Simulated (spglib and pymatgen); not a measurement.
Space group I4/mmm (No. 139); a = 8.7849 Å, b = 8.7849 Å, c = 4.9735 Å, α = 90.00°, β = 90.00°, γ = 90.00°

```csv
atom,site,symmetry,x,y,z
Ce,2a,4/mmm,0.0000,0.0000,0.0000
Al,8i,m2m.,0.0000,0.3450,0.0000
Al,8j,m2m.,0.0000,0.2251,0.5000
Fe,8f,..2/m,0.2500,0.2500,0.2500
```

Q: Which reflections appear in the electron diffraction pattern down [100]?

A: one of each Friedel pair, out to 0.69 1/Å (kinematic intensities, thin crystal, no double diffraction; above 0.5 % of the strongest):

```json
[
 {"hkl": "020", "g (1/Å)": "0.228", "d (Å)": "4.392", "I (%)": "2.9"},
 {"hkl": "011", "g (1/Å)": "0.231", "d (Å)": "4.328", "I (%)": "3.8"},
 {"hkl": "0 1 -1", "g (1/Å)": "0.231", "d (Å)": "4.328", "I (%)": "3.8"},
 {"hkl": "031", "g (1/Å)": "0.396", "d (Å)": "2.523", "I (%)": "26"},
 {"hkl": "0 3 -1", "g (1/Å)": "0.396", "d (Å)": "2.523", "I (%)": "26"},
 {"hkl": "002", "g (1/Å)": "0.402", "d (Å)": "2.487", "I (%)": "17"},
 {"hkl": "040", "g (1/Å)": "0.455", "d (Å)": "2.196", "I (%)": "100"},
 {"hkl": "022", "g (1/Å)": "0.462", "d (Å)": "2.164", "I (%)": "62"},
 {"hkl": "0 2 -2", "g (1/Å)": "0.462", "d (Å)": "2.164", "I (%)": "62"},
 {"hkl": "051", "g (1/Å)": "0.604", "d (Å)": "1.657", "I (%)": "0.8"},
 {"hkl": "0 5 -1", "g (1/Å)": "0.604", "d (Å)": "1.657", "I (%)": "0.8"},
 {"hkl": "013", "g (1/Å)": "0.614", "d (Å)": "1.629", "I (%)": "1.0"},
 {"hkl": "0 1 -3", "g (1/Å)": "0.614", "d (Å)": "1.629", "I (%)": "1.0"},
 {"hkl": "033", "g (1/Å)": "0.693", "d (Å)": "1.443", "I (%)": "7.2"},
 {"hkl": "0 3 -3", "g (1/Å)": "0.693", "d (Å)": "1.443", "I (%)": "7.2"}
]
```

The structure is the DFT-relaxed one (GGA, GGA+U or r2SCAN) of Materials Project entry mp-16486. (spglib and pymatgen; tolerance 0.01 Å.)
